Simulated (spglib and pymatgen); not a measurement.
Simulated powder pattern, Cu Kα, λ = 1.54184 Å (kinematic, ideal powder, no thermal factors, no anomalous dispersion; the 14 strongest lines at most, above 1 %, up to 2θ = 90°):

```json
[
 {"2θ (°)": "13.70", "I/Imax (%)": "20"},
 {"2θ (°)": "15.83", "I/Imax (%)": "59"},
 {"2θ (°)": "22.45", "I/Imax (%)": "100"},
 {"2θ (°)": "27.59", "I/Imax (%)": "37"},
 {"2θ (°)": "31.97", "I/Imax (%)": "18"},
 {"2θ (°)": "35.86", "I/Imax (%)": "66"},
 {"2θ (°)": "39.42", "I/Imax (%)": "39"},
 {"2θ (°)": "48.79", "I/Imax (%)": "28"},
 {"2θ (°)": "51.62", "I/Imax (%)": "18"},
 {"2θ (°)": "54.34", "I/Imax (%)": "16"},
 {"2θ (°)": "59.52", "I/Imax (%)": "14"},
 {"2θ (°)": "62.01", "I/Imax (%)": "23"},
 {"2θ (°)": "69.17", "I/Imax (%)": "13"},
 {"2θ (°)": "89.17", "I/Imax (%)": "13"}
]
```

Task: Pick the candidate that matches the pattern.
A. Ca(BH4)2, Fddd, origin choice 1 (No. 70), a = 7.5024 Å, b = 8.7897 Å, c = 13.1781 Å, α = β = γ = 90.00°
B. CsB3H8, Ama2 (No. 40), a = 9.4976 Å, b = 8.8734 Å, c = 7.6175 Å, α = β = γ = 90.00°
C. Cs(BH)6, Fm-3 (No. 202), a = b = c = 11.1994 Å, α = β = γ = 90.00°
D. CsGaH4, Pnma (No. 62), a = 10.1964 Å, b = 6.1049 Å, c = 8.1117 Å, α = β = γ = 90.00°

Result: C, Cs(BH)6, Fm-3 (No. 202), a = b = c = 11.1994 Å, α = β = γ = 90.00°

Other candidates: CsGaH4, DFT-relaxed, Materials Project mp-1191351; Ca(BH4)2, DFT-relaxed, Materials Project mp-1190619; CsB3H8, DFT-relaxed, Materials Project mp-1191955.

Structure: Materials Project mp-24136, relaxed with DFT. By spglib and pymatgen, symprec 0.01 Å.
